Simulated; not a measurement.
A set of cells, compared by their Bader charge of Ba.

Cell A: Ba6Na16N (Im-3m), 23 atoms in the cell; this is a cell whose start was taken from, or built on, an entry of a structure database, and that this text hasn't matched to a measured one, k-point mesh 6×6×6 on the run's own vectors.
```
Ba6Na16N
1.0
   -6.18583     6.18583     6.18583
    6.18583    -6.18583     6.18583
    6.18583     6.18583    -6.18583
Na Ba N
16 6 1
Direct
  0.50000   0.00000   0.00000
  0.50000   0.50000   0.50000
  0.00000   0.00000   0.50000
  0.00000   0.50000   0.00000
  0.34726   0.65274   0.00000
  0.65274   0.34726   0.00000
  0.69452   0.34726   0.34726
  0.30548   0.65274   0.65274
  0.34726   0.34726   0.69452
  0.65274   0.65274   0.30548
  0.00000   0.65274   0.34726
  0.00000   0.34726   0.65274
  0.34726   0.00000   0.65274
  0.65274   0.00000   0.34726
  0.65274   0.30548   0.65274
  0.34726   0.69452   0.34726
  0.22793   0.00000   0.22793
  0.77207   0.00000   0.77207
  0.00000   0.77207   0.77207
  0.00000   0.22793   0.22793
  0.22793   0.22793   0.00000
  0.77207   0.77207   0.00000
  0.00000   0.00000   0.00000
```

Cell B: Ba3NaN (P6₃/mmc), 10 atoms in the cell; this is a cell whose start was taken from, or built on, an entry of a structure database, and that this text hasn't matched to a measured one, k-point mesh 8×12×12 on the run's own vectors.
```
Ba3NaN
1.0
    0.00000     0.00000     6.95022
    8.49965     0.00000     0.00000
   -4.24983     7.36092     0.00000
Na Ba N
2 6 2
Cartesian
  0.00000   4.90728   1.73756
  4.24983   2.45364   5.21267
  2.43137   6.31103   5.21267
  1.81846   1.04989   1.73756
  4.24983   5.26114   1.73756
  0.00000   2.09977   5.21267
 -2.43137   6.31103   5.21267
  6.68120   1.04989   1.73756
  0.00000   0.00000   0.00000
  0.00000   0.00000   3.47511
```

Computed with an electronic-structure code (plane waves, PAW), the program's default PAW set, cutoff 420 eV. The structures are at rest with PBE. Neutral cells; Fermi-Dirac smearing of at most 0.10 eV in the solids, energies taken to zero width. Larger cells are relaxed from a start prepared with the learned potential CHGNet, on a coarser mesh till forces fall under 0.03 eV/Å, which some starts already meet. The structures are the rest points that the relaxations reached, not proven lowest. Spin-orbit coupling is left out. A dispersion term ran beside these levels; it doesn't touch the electrons. Electrons of density maxima off the nuclei are shared among the atoms. Mean over the atoms, with the range where they differ; positive means electrons lost.

What does PBE give for the Bader charge of Ba of each cell (e)?


| system | PBE |
|---|---|
| A | 0.47 |
| B | 0.65 |

With PBE the value of B exceeds that of A by 0.18 e.

The program is a first-principles code.
